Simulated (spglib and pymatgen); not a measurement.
Space group P6₃mc (No. 186); a = 9.265 Å, b = 9.265 Å, c = 7.241 Å, α = 90.00°, β = 90.00°, γ = 120.00°

| atom | site | symmetry | x | y | z |
|---|---|---|---|---|---|
| Li | 6c | .m. | 0.1669 | 0.3337 | 0.2116 |
| Li | 2b | 3m. | 0.6667 | 0.3333 | 0.3259 |
| Er | 2a | 3m. | 0.0000 | 0.0000 | 0.0010 |
| Er | 6c | .m. | 0.5115 | 0.0230 | 0.0063 |
| Sn | 2b | 3m. | 0.3333 | 0.6667 | 0.2401 |
| Sn | 6c | .m. | 0.3333 | 0.1666 | 0.2695 |

All Li atoms are moved by 0.15 Å along [001], the rest is kept.

Give the symmetry of the changed crystal and its independent sites.

Hexagonal, point group 6mm (order 12, from 12), Pearson symbol hP24. (No energy is implied.) Sites in one of the equivalent settings:

Space group P6₃mc (No. 186); a = 9.2650 Å, b = 9.2650 Å, c = 7.2408 Å, α = 90.00°, β = 90.00°, γ = 120.00°

| atom | site | symmetry | x | y | z |
|---|---|---|---|---|---|
| Li | 6c | .m. | 0.1669 | 0.3337 | 0.2323 |
| Li | 2b | 3m. | 0.6667 | 0.3333 | 0.3466 |
| Er | 2a | 3m. | 0.0000 | 0.0000 | 0.0010 |
| Er | 6c | .m. | 0.5115 | 0.0230 | 0.0063 |
| Sn | 2b | 3m. | 0.3333 | 0.6667 | 0.2401 |
| Sn | 6c | .m. | 0.3333 | 0.1666 | 0.2695 |

The structure is the DFT-relaxed one (GGA, GGA+U or r2SCAN) of Materials Project entry mp-984635. Worked out with spglib and pymatgen to 0.01 Å.
